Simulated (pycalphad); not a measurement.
Effect of Cu content in Al-Cu

Source of the numbers: pycalphad with the COST 507 light-alloy database (1999); pressure 1 atm. These are 1990s assessments: newer ones move some temperatures and phases. Phase fractions are per mole of atoms.

```csv
alloy,liquidus (K),first solid,solidus (K),phases at 690 K
Al-46.15Cu (at.%),1064,ALCU_EPSILON,869,"ALCU_ETA 0.76, ALCU_THETA 0.24"
Al-69.23Cu (at.%),1301,bcc,1293,"GAMMA_D83 1.00, fcc under 0.01"
Al-92.3Cu (at.%),1353,fcc,1352,fcc 1.00
```

Database names, with the compositions (at.%) that they take in these runs: ALCU_EPSILON: Cu 54-56 Al 44-46; ALCU_ETA: Cu 50 Al 49; ALCU_THETA: Al 67 Cu 33; GAMMA_D83: Cu 69 Al 31.
